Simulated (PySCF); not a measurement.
Gas-phase reaction: Al(CH3)3 + 3 AlCH3 = 4 AlH3 + 2 C3H3 (propargyl)

Method: PySCF energies plus ideal-gas RRHO corrections (1 bar). † marks an energy on the PBE0/def2-TZVP geometry and frequencies; other levels use their own. MP2 and CCSD(T) freeze the core. 6-31G* has spherical d functions here. Open shells (unrestricted): C3H3 (propargyl) (multiplicity 2); the rest are closed-shell singlets. B3LYP is the form with VWN-RPA correlation. AlCH3, AlH3: computed as isolated molecules; such fragments, hydroxides, amides, oligomers or adducts are transient or little studied in the gas. MP2 isn't extrapolated to the basis-set limit. CCSD(T) isn't extrapolated to the basis-set limit. Warning, large T1 diagnostic: C3H3 (propargyl) (CCSD(T)/def2-SVP†). Warning, spin contamination: C3H3 (propargyl) (CCSD(T)/def2-SVP†, MP2/def2-SVP†, MP2/def2-TZVPP†).

| level | ΔH°(298 K), kJ |
|---|---|
| B3LYP/6-31G* | 690 |
| BLYP/def2-TZVP† | 632 |
| CCSD(T)/def2-SVP† | … |
| M06-2X/def2-TZVP† | 813 |
| MP2/def2-SVP† | … |
| MP2/def2-TZVPP† | 811 |
| PBE/def2-SVP | 729 |
| PBE/def2-TZVP† | 737 |
| PBE0/def2-SVP† | … |
| ωB97M-V/def2-TZVP† | 753 |
| ωB97X-V/def2-TZVP† | … |

Question: Some entries are withheld; supply them.

Answer: 
- CCSD(T)/def2-SVP†, ΔH°(298 K), kJ: 699
- MP2/def2-SVP†, ΔH°(298 K), kJ: 762
- PBE0/def2-SVP†, ΔH°(298 K), kJ: 753
- ωB97X-V/def2-TZVP†, ΔH°(298 K), kJ: 714
